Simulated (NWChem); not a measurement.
```
             SMILES    formula       geometry optimised at
-  ----------------  ---------  --------------------------
A     CO[Si@@H](F)N   CH6FNOSi  B3LYP/6-31G* (spherical d)
B    FC[Si](F)(F)Cl  CH2ClF3Si               PBE0/def2-SVP
C  O[Si@H](F)[SiH3]    Si2H5OF               PBE0/def2-SVP
D      C1CO[SiH2]O1   C2H6O2Si               PBE0/def2-SVP
```

Q: Rank by dipole moment, lowest first, as NWChem gives it at r2SCAN0/6-31G*. Flexible species stand in one conformer each, which need not be the lowest.

A: D (1.06 D), C (1.62 D), B (2.06 D), A (2.54 D)
